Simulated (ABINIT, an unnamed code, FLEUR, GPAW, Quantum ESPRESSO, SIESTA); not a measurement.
## FeSi₂ (P1, 3 atoms in the cell) computed with different codes at matched settings

Self-consistent single point.

```
FeSi2
1.0
    2.67941     0.00000     0.00000
    0.00000     2.67941     0.00000
    0.00000     0.00000     5.10487
Fe Si
1 2
Direct
  0.00605   0.00797   0.01513
  0.51696   0.53068   0.71494
  0.47700   0.46136   0.26993
```

Shared settings, as the unnamed code writes them: kpoints.mp_grid.grid = 5 5 3; scf.occupations.method = gaussian; scf.occupations.width = 0.1 eV. Potentials and cutoffs stand in the table.

| code | model | pressure (GPa) | largest force (eV/Å) | cutoff |
|---|---|---|---|---|
| SIESTA | LDA PW92, numerical atomic orbitals DZP, PseudoDojo LDA standard norm-conserving potentials (rewritten from UPF to PSML) | -4.36 | 1.761 | grid 300 Ry |
| GPAW | LDA (Perdew-Wang 92), GPAW PAW datasets LDA (gpaw-data 1.0.1) | -2.27 | 1.811 | 800 eV |
| Quantum ESPRESSO | LDA (PZ), GBRV 1.5 ultrasoft (LDA) pseudopotentials | -3.37 | 1.763 | 50 Ry |
| FLEUR | LDA (Perdew-Zunger), all-electron FLAPW (FLEUR), scalar-relativistic valence | – | 1.765 | Kmax 4.5 1/bohr |
| ABINIT | LDA (PW92), norm-conserving pseudopotentials (PseudoDojo nc-sr-04 LDA standard) | -3.89 | 1.736 | 90 Ry |
| unnamed code | LDA (PW92), PAW files made with PBE | -3.39 | 1.753 | default |

Size of the force on each atom (eV/Å): Sizes of forces hide their directions.

| code | Fe1 | Si2 | Si3 |
|---|---|---|---|
| SIESTA | 1.761 | 1.638 | 0.933 |
| GPAW | 1.811 | 1.637 | 0.955 |
| Quantum ESPRESSO | 1.763 | 1.675 | 0.927 |
| FLEUR | 1.765 | 1.680 | 0.928 |
| ABINIT | 1.736 | 1.670 | 0.920 |
| unnamed code | 1.753 | 1.681 | 0.924 |

A dash marks a value that a program does not give, or that is left out as unsure.

On the unnamed code's run: spin polarisation is off.

The spread over the programs that give each value: pressure within 2.09 GPa; largest force within 0.075 eV/Å.

SIESTA uses small atom-centred bases, whose incompleteness enters pressures, forces and empty levels differently from a plane-wave cutoff. FLEUR treats all electrons, but the usual bases taken here (sphere radii, linearisation, local orbitals, empty states) were not tested for convergence, so the values are no reference for the others. The unnamed code's pressure is given at a fixed set of plane waves, as the other plane-wave codes print theirs; with its correction for the finite basis it is -3.35 GPa. The same LDA comes in different parametrisations, which differ slightly. In the pressure, GPAW (by 1.12) lies more than 1 GPa from the median of the plane-wave programs. In the force vectors, GPAW (by 0.095) lies more than 0.08 eV/Å from the median of the plane-wave programs.

On the base mesh (9 9 5) the same programs gave: the unnamed code pressure -3.60 GPa; Quantum ESPRESSO pressure -3.57 GPa; ABINIT pressure -4.09 GPa; GPAW pressure -2.47 GPa; SIESTA pressure -4.62 GPa.

The starting cell comes from a database of computed structures (which also holds hypothetical and non-ambient phases and stackings), without a prior relaxation at this level. Its atoms were displaced at random from the sites of space group no. 123.

Left out of this page: CP2K (on another mesh).

Keys are those of the unnamed code.
